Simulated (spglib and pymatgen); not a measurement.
# Er$_{4}$OsBr$_{4}$ in C2/c

```cif
data_Br16Er16Os4
_chemical_formula_sum 'Er16 Os4 Br16'
_space_group_name_H-M_alt 'C2/c'
_space_group_IT_number 15
_space_group_name_Hall '-C 2yc'
_cell_length_a 12.50335
_cell_length_b 12.34953
_cell_length_c 6.50703
_cell_angle_alpha 90.000
_cell_angle_beta 90.776
_cell_angle_gamma 90.000
loop_
_space_group_symop_operation_xyz
  'x, y, z'
  '-x, -y, -z'
  '-x, y, -z+1/2'
  'x, -y, z+1/2'
  'x+1/2, y+1/2, z'
  '-x+1/2, -y+1/2, -z'
  '-x+1/2, y+1/2, -z+1/2'
  'x+1/2, -y+1/2, z+1/2'
loop_
_atom_site_label
_atom_site_type_symbol
_atom_site_symmetry_multiplicity
_atom_site_Wyckoff_symbol
_atom_site_fract_x
_atom_site_fract_y
_atom_site_fract_z
_atom_site_occupancy
Er1 Er 8 f 0.42496 0.32556 0.01109 1
Er2 Er 8 f 0.17289 0.07528 0.50953 1
Os1 Os 4 e 0.00000 0.00568 0.25000 1
Br1 Br 8 f 0.11887 0.69710 0.09410 1
Br2 Br 8 f 0.19560 0.38766 0.09645 1
```

Q: How many optical modes are there at Γ, of which symmetry, and which show in IR and Raman spectra?

A: Point group 2/m, 18 atoms in the primitive cell, 54 modes. Γ = 13Ag + 14Bg + 13Au + 14Bu. Acoustic: Au + 2Bu. IR active: 12Au + 12Bu. Raman active: 13Ag + 14Bg. Silent: none. (Labels as in phonopy's character tables, standard setting.)

Structure: Materials Project mp-1212840, relaxed with DFT. Worked out with spglib and pymatgen to 0.01 Å.
